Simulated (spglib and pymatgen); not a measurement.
Film: LuTlTe2, R-3m, hexagonal axes (No. 166), a = b = 4.3750 Å, c = 24.3981 Å, α = β = 90.00°, γ = 120.00°.

Substrate: GaN, P6₃mc (No. 186), a = b = 3.1889 Å, c = 5.1924 Å, α = β = 90.00°, γ = 120.00°; face (110).

Task: Find a small coincidence cell for low-index faces of LuTlTe2 on GaN (110), and its misfit.

Result: This is not unique; one that fits is lattice matching after Zur and McGill, cells up to 250 Å², about 3 % in length and 1 % in angle, strain as put on the film; geometry alone, chemistry at the interface ignored.

```csv
film face,film meshes,substrate meshes,area (Å²),side 1 (Å),side 2 (Å),angle (°),strain 1 (%),strain 2 (%)
(001),12,7,200.8,11.76,17.36,79.4,+1.6,-0.8
(100),none,–,–,–,–,–,–,–
(110),none,–,–,–,–,–,–,–
(012),none,–,–,–,–,–,–,–
```

GaN: Structure: Materials Project mp-804, relaxed with DFT.

Coordinates from mp-1017508 of the Materials Project (computed, not measured). Worked out with spglib and pymatgen to 0.01 Å.
